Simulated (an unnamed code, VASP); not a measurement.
# SnTeSe (1T SnSeTe monolayer): VASP beside the unnamed code, part 2 of 2

Wanted: the spread between two codes on one cell, functional and k mesh. Of the first pair: The structure shown is the end of the unnamed-code relaxation below.

VASP 6.6.1 and the unnamed code.

So far. Step 4 (Side by side): The largest component of a force difference here is 13 meV/Å. Where the cell holds vacuum, a pressure given here is an average over it and none of the material.

## 6. VASP: single point, PBE, start cell, pair 2

Level of this step: PBE; plane waves and PAW (Sn_d, Se, Te) (VASP).

The same cell, functional, mesh and smearing now go to VASP, with its own data sets.

INCAR

```
SYSTEM = SnTeSe
PREC = Accurate
ENCUT = 400
EDIFF = 1E-06
NELM = 120
ISMEAR = -1
SIGMA = 0.05
LREAL = .FALSE.
ALGO = Normal
GGA = PE
NBANDS = 19
LORBIT = 11
LWAVE = .FALSE.
LCHARG = .FALSE.
ISIF = 2
LASPH = .TRUE.
GGA_COMPAT = .FALSE.
```

POSCAR

```
SnTeSe
1.0
    3.6769600000      0.0000000000      0.0000000000
   -1.8384800000      3.1843410000      0.0000000000
    0.0000000000      0.0000000000     16.0800000000
Sn Se Te
1 1 1
Direct
    0.0000000000      0.0000000000      0.5062299129
    0.3333333333      0.6666666667      0.5927550373
    0.6666666667      0.3333333333      0.4010150498
```

KPOINTS

```
Automatic mesh
0
Gamma
5 5 1
0 0 0
```

The projector-augmented-wave data sets are Sn_d, Se and Te (PBE family, release 64).

Started as:

```bash
mpirun -np 1 vasp_std
```

Numbers of over 12 decimals in the logs are rounded to 6 here.

Log:

```text
[... set-up lines as in an earlier step ...]
 entering main loop
       N       E                     dE             d eps       ncg     rms          rms(c)
DAV:   1     0.178481848137E+03    0.17848E+03   -0.10117E+04   206   0.101E+03
DAV:   2     0.736589107079E+01   -0.17112E+03   -0.16639E+03   247   0.249E+02
DAV:   3    -0.943219966266E+01   -0.16798E+02   -0.16740E+02   246   0.956E+01
DAV:   4    -0.992216965619E+01   -0.48997E+00   -0.48942E+00   260   0.175E+01
[...]
DAV:  19    -0.969713036016E+01   -0.28004E-05   -0.59359E-08   198   0.124E-03    0.598E-04
DAV:  20    -0.969713139385E+01   -0.10337E-05   -0.29384E-08   198   0.627E-04    0.165E-04
DAV:  21    -0.969713154787E+01   -0.15402E-06   -0.32097E-09   171   0.313E-04
   1 F= -.96971315E+01 E0= -.96875738E+01  d E =-.191156E-01
```

Hardware: 1 MPI rank of AMD EPYC 9R45 (Zen 5), shared host.

OUTCAR, selected parts (step 6):

```text
  Total       10.8853147     10.8853163     10.2567848     -0.0000000      0.0000000      0.0000000
  in kB       92.6311492     92.6311627     87.2825261     -0.0000000      0.0000000      0.0000000
  external PRESSURE =      90.8482793 kB  Pullay stress =       0.0000000 kB

 POSITION                                       TOTAL-FORCE (eV/Angst)
 -----------------------------------------------------------------------------------
      0.00000      0.00000      8.14018        -0.000000      0.000000     -0.083985
     -0.00000      2.12289      9.53150         0.000000     -0.000000      3.381828
      1.83848      1.06145      6.44832        -0.000000     -0.000000     -3.297843
 -----------------------------------------------------------------------------------
    total drift:                                0.000000     -0.000001      0.001113

  FREE ENERGIE OF THE ION-ELECTRON SYSTEM (eV)
  ---------------------------------------------------
  free  energy   TOTEN  =        -9.6971315479 eV

  energy  without entropy=       -9.6780159836  energy(sigma->0) =       -9.68757377

[... 3 further parts left out ...]
[key lines of the parts left out:]
E-fermi :   0.0896
```

## 7. Differences

What differs besides the data sets and the points named for the pairs above, as far as they apply: the data sets hold 46 valence electrons in the unnamed code (on its PAW soft_1 files) and 26 in VASP; the cutoff is 420 eV in the unnamed code and 400 eV in VASP. Total energies have different zeros and are not compared.

Forces (eV/Å; atoms numbered as in POSCAR):

```csv
atom,"unnamed code x, y, z","VASP x, y, z"
Sn1,"0.000, 0.000, -0.091","0.000, 0.000, -0.084"
Se2,"0.000, 0.000, 3.348","0.000, 0.000, 3.382"
Te3,"0.000, 0.000, -3.257","0.000, 0.000, -3.298"
```

The forces differ by 18 meV/Å r.m.s., which is 1.1 % of the r.m.s. force of 1.575 eV/Å (both taken over all components). Where the cell holds vacuum, a pressure given here is an average over it and none of the material.

## 8. The unnamed code: relaxation, PBE

This run makes the geometry at which the two programs are then compared.

The structure compared here is the end of the unnamed-code relaxation.

This is the run of step 5 again, met here at its other cell.

## 9. VASP: single point, PBE, cell relaxed in part, pair 3

The same cell, functional, mesh and smearing now go to VASP, with its own data sets.

Changes to INCAR since step 6:

```diff
@@ -2,3 +2,3 @@
 PREC = Accurate
-ENCUT = 400
+ENCUT = 500
 EDIFF = 1E-06
```

POSCAR

```
SnTeSe
1.0
    3.9807989618      0.0000000000      0.0000000000
   -1.9903994809      3.4474730283      0.0000000000
    0.0000000000      0.0000000000     16.0800000000
Sn Se Te
1 1 1
Direct
    0.0000000000      0.0000000000      0.5067753307
    0.3333333333      0.6666666667      0.6037667813
    0.6666666667      0.3333333333      0.3894578780
```

KPOINTS is that of step 6.

Started as:

```bash
mpirun -np 1 vasp_std
```

Log:

```text
[... set-up lines as in an earlier step ...]
 entering main loop
       N       E                     dE             d eps       ncg     rms          rms(c)
DAV:   1     0.181167486784E+03    0.18117E+03   -0.11101E+04   198   0.113E+03
DAV:   2     0.760654245601E+01   -0.17356E+03   -0.17050E+03   247   0.247E+02
DAV:   3    -0.105112882106E+02   -0.18118E+02   -0.17947E+02   233   0.943E+01
DAV:   4    -0.111369483435E+02   -0.62566E+00   -0.62473E+00   256   0.199E+01
[...]
DAV:  19    -0.109699449304E+02   -0.16993E-05   -0.24815E-08   190   0.847E-04    0.926E-04
DAV:  20    -0.109699459715E+02   -0.10411E-05   -0.31303E-08   156   0.652E-04    0.258E-04
DAV:  21    -0.109699461567E+02   -0.18527E-06   -0.84000E-09   165   0.353E-04
   1 F= -.10969946E+02 E0= -.10957688E+02  d E =-.245159E-01
```

Hardware: 1 MPI rank of AMD EPYC 9R45 (Zen 5), shared host.

From OUTCAR (step 9):

```text
  Total       -0.0201109     -0.0201109     -0.0638880      0.0000000      0.0000000      0.0000000
  in kB       -0.1460107     -0.1460107     -0.4638450      0.0000000      0.0000000      0.0000000
  external PRESSURE =      -0.2519555 kB  Pullay stress =       0.0000000 kB

 POSITION                                       TOTAL-FORCE (eV/Angst)
 -----------------------------------------------------------------------------------
      0.00000      0.00000      8.14895        -0.000000      0.000000     -0.016097
     -0.00000      2.29832      9.70857         0.000000     -0.000000     -0.006211
      1.99040      1.14916      6.26248        -0.000000      0.000000      0.022308
 -----------------------------------------------------------------------------------
    total drift:                                0.000000      0.000000      0.000319

  FREE ENERGIE OF THE ION-ELECTRON SYSTEM (eV)
  ---------------------------------------------------
  free  energy   TOTEN  =       -10.9699461567 eV

  energy  without entropy=      -10.9454302254  energy(sigma->0) =      -10.95768819

[... 1 part as in an earlier step ...]

[... 2 further parts left out ...]
[key lines of the parts left out:]
E-fermi :  -1.0568
```

## 10. Comparison

What differs besides the data sets and the points named for the pairs above, as far as they apply: the data sets hold 46 valence electrons in the unnamed code (on its PAW soft_1 files) and 26 in VASP. Total energies have different zeros and are not compared.

Both answers:

```csv
quantity,unnamed code,VASP,difference
pressure (GPa),-0.04,-0.03,-0.01
```

The largest component of a force difference here is 13 meV/Å. Where the cell holds vacuum, a pressure given here is an average over it and none of the material.

## 11. Outcome

```json
{
 "difference in pressure (single point, PBE, cell relaxed in part, pair 1)": "-0.010 GPa",
 "r.m.s. force difference (single point, PBE, start cell, pair 2)": "1.1 % of the r.m.s. force",
 "difference in pressure (single point, PBE, cell relaxed in part, pair 3)": "-0.011 GPa"
}
```

What this shows: The r.m.s. force difference is 1.1 % of the r.m.s. force (single point, PBE, start cell, pair 2), within the 3 % picked in this series as the mark of a large difference. The data sets hold unlike numbers of valence electrons (46 in the unnamed code and 26 in VASP), so part of the differences may come from the potentials. 1 further pair of this series is not shown here. How closely two codes agree says nothing of how well the functional describes the real material.

[Lines on the potential files, build, host, timing and source positions are cut from VASP's logs without a mark.]

[Logs are printed without paths, hosts, clocks, repeated set-up lines and the standing remarks that a program may print on its own settings, such as how far it seeks lower states.]

[Hosts, paths, dates, database ids (printed as entryN), source tags and the programs' standing remarks are cut or masked in the printed files.]

[VASP runs that did not converge can be left out without a line of their own.]
